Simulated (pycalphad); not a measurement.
Source of the numbers: pycalphad with the COST 507 light-alloy database (1999); pressure 1 atm. No gas phase is included, though pure Mn would boil below 2400 K. The data set is of 1999 and partly superseded. Kinetics are ignored, which matters at the lower temperatures.

Molar enthalpy of Mn-5.16Cr (at.%) in equilibrium (SER reference):

| T (K) | H (kJ/mol) | phases |
|---|---|---|
| 2400 | 104.36 | liquid |
| 2250 | 97.15 | liquid |
| 2100 | 89.93 | liquid |
| 1950 | 82.73 | liquid |
| 1800 | 75.54 | liquid |
| 1650 | 68.37 | liquid |
| 1575 | 64.79 | liquid |
| 1500 | 47.86 | bcc |
| 1425 | 44.45 | bcc |
| 1350 | 37.45 | β-Mn |
| 1200 | 31.52 | β-Mn |
| 1050 | 23.33 | α-Mn |
| 900 | 17.73 | α-Mn |
| 750 | 12.47 | α-Mn |
| 600 | 7.55 | α-Mn |

Cooling from 1575 K to 1500 K, across the freezing range, releases 16.9 kJ/mol, or 309 J/g. The slope is 48 J/(mol K) in the liquid and 45 J/(mol K) just below the solidus, where it includes any heat of precipitation. Liquidus 1528 K, solidus 1526 K. Changes were sought between steps of 75 K, so a narrower field can be missed.
